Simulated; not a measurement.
System: Al2GaSb3 (zincblende [001] superlattice).

The cell holds 12 atoms: 2 Ga, 6 Sb and 4 Al. Its edges and angles: a = 4.310 Å, b = 4.311 Å, c = 18.215 Å, α = 90.0°, β = 90.0°, γ = 90.0°. It derives from GaSb. Regions: GaSb, 4 atoms (2 Ga and 2 Sb); AlSb, 8 atoms (4 Al and 4 Sb). The structure's axis is c.

```xyz
12
Lattice="4.3104 0.0000 0.0000 0.0000 4.3105 0.0000 0.0000 0.0000 18.2148" Properties=species:S:1:pos:R:3 pbc="T T T"
Ga    0.0000    0.0000    0.7766
Sb    2.1552    0.0000    2.2720
Ga    2.1552    2.1553    3.7675
Sb    0.0000    2.1553    5.2696
Al    0.0000    0.0000    6.7940
Sb    2.1552    0.0000    8.3225
Al    2.1552    2.1553    9.8512
Sb    0.0000    2.1553   11.3798
Al    0.0000    0.0000   12.9083
Sb    2.1552    0.0000   14.4370
Al    2.1552    2.1553   15.9653
Sb    0.0000    2.1553   17.4895
```

The structure was relaxed with LDA. The runs that relaxed it are not among those shown. Spin-orbit coupling is left out unless a run names it.

Gaps computed with an electronic-structure code without a self-energy: LDA 0.86 eV.

Estimate the G0W0@LDA gap with 4×4×2 mesh, 1411 empty bands, screening to 150 eV, PAW set soft_1 files.

About 1.33 eV: on its mesh the run moves the gap from 0.86 eV by +0.47 eV. A band edge moves to another state on the way. Bands and cutoff are finite, so the gap is not at the basis limit. The miss can reach some tenths of an eV and take either sign; the mesh is an error of its own. The 4×4×2 mesh is coarse for this cell (its supercell is 17 Å along the shortest edge). The RPA ε∞ on it, from the LDA start, is 16.85 and 22.11; such meshes misread the long-range screening, most where the gap is narrow. The many-body steps are scalar-relativistic: spin-orbit coupling is not in them.

Measured cost of this study's runs, whether or not they are used above (LDA, Al2GaSb3, 12 atoms, cutoff 420 eV), all on 1 × NVIDIA H100 80GB HBM3 (shared by up to 6 runs) with 3 threads of AMD EPYC 7R13 (Zen 3), shared host:

| run | k-mesh | empty bands | screening cutoff | frequencies | wall time |
| --- | --- | --- | --- | --- | --- |
| SCF and bands | 6×6×2 | – | – | – | 13 s |
| G0W0 | 4×4×2 | 1411 | 150 eV | contour deformation | 4.7 min |

[Paths, hosts, dates, memory and timing lines, banners, echoed tables and standing remarks are left out of the program output.]

[Logs are printed without paths, hosts, clocks, repeated set-up lines and the standing remarks that a program may print on its own settings, such as how far it seeks lower states.]

[Runs of the session that timed out or met a known fault of the program may be left out.]

[Cells called generated may have been cut or substituted from an entry of the Crystallography Open Database or the Materials Project.]

[Hosts, paths, dates, database ids (printed as entryN), source tags and the programs' standing remarks are cut or masked in the printed files.]
